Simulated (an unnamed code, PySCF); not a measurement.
Gas-phase reaction in SMILES: [c-]1cc[nH]n1 -> [c-]1cn[nH]c1
Structures are relaxed separately at B3LYP-D3(BJ)/def2-TZVP in the unnamed code. Unstable Hartree-Fock reference: [c-]1cn[nH]c1.

Property: isomerisation energy (0 K, with B3LYP-D3(BJ) harmonic zero-point energies from PySCF), in kcal/mol. Valence correlation only, unless marked. Spin-orbit coupling is left out. Non-relativistic. Anions need diffuse functions: aug- sets have them; def2-D sets add few; the other sets have none. CBS(X,Y): correlation extrapolated as X^-3; Hartree-Fock from the larger set.

```json
[
 {"level": "PBE-D3(BJ)/def2-TZVPD", "program": "unnamed code + dftd3", "isomerisation energy (kcal/mol)": "-2.6"},
 {"level": "LC-wPBE-D3(BJ)/def2-TZVPD", "program": "unnamed code + dftd3", "isomerisation energy (kcal/mol)": "___"},
 {"level": "B2PLYP-D3(BJ)/def2-TZVPD", "program": "unnamed code + dftd3", "isomerisation energy (kcal/mol)": "-3.2"},
 {"level": "PBE-QIDH/def2-TZVPD", "program": "unnamed code", "isomerisation energy (kcal/mol)": "___"},
 {"level": "SCS-MP2/cc-pVDZ", "program": "unnamed code", "isomerisation energy (kcal/mol)": "-6.1"},
 {"level": "CCSD(T)/CBS(aug-cc-pVTZ,aug-cc-pVQZ)", "program": "unnamed code", "isomerisation energy (kcal/mol)": "-3.3"}
]
```

Some entries are withheld; supply them.


- LC-wPBE-D3(BJ)/def2-TZVPD, isomerisation energy (kcal/mol): -4.5
- PBE-QIDH/def2-TZVPD, isomerisation energy (kcal/mol): -4.4
